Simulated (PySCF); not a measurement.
Input for PySCF: R-BP86/6-31G* on CH6Si2 (SMILES C[Si][SiH3]), a point of a torsion scan.

```python
from pyscf import gto, scf, dft, mp
from pyscf.data.elements import chemcore

mol = gto.M(
    atom='''
    C     1.75715599   -0.07026596    0.03152572
    Si    0.32115308    0.67676242   -1.01783288
    Si   -1.62059187    0.07514437    0.04659068
    H     1.67823958   -1.15500531    0.09355940
    H     2.73377628    0.15915246   -0.38990111
    H     1.74522801    0.31684344    1.04974713
    H    -1.86230744   -0.70898647    1.27190706
    H    -2.42469138   -0.62729407   -0.97267066
    H    -2.33414929    1.34117540    0.30523375
    ''',
    basis='6-31g*',
    cart=True,
    charge=0, spin=0, verbose=3, max_memory=1800)
mf = dft.RKS(mol, xc='b88,p86')
mf.conv_tol = 1e-8
mf.max_cycle = 100
mf.kernel()
if not mf.converged:
    mf = mf.newton().run(mf.mo_coeff, mf.mo_occ)
```

Q: What total energy does the run end on?

A: -620.6440 hartree.
